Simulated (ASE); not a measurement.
InP (zinc blende), cell In32P32, with the crystal as the starting point, above the temperature where the real material decomposes or loses its volatile element at ambient pressure [in the run: mean temperature 954 K (target 1000 K); density 4.55 g/cm³, volume +5 % from the start crystal's]; MD at a mean temperature of 954 K and a mean pressure of 0.0 GPa, 3.0 ps sampled (in preparation the cell's shape was held).

### Question
What is the computed mean vibrational (phonon) frequency; list of vibrational (phonon) peaks (above a quarter of the tallest; of peaks within two resolution widths the taller alone) (the machine-learned potential CHGNet 0.3.0 in ASE)?

### Answer

- mean vibrational (phonon) frequency = 4.8 THz
- list of vibrational (phonon) peaks (above a quarter of the tallest; of peaks within two resolution widths the taller alone) = 1.3, 2.9, 7.1 THz (resolution 0.7 THz)
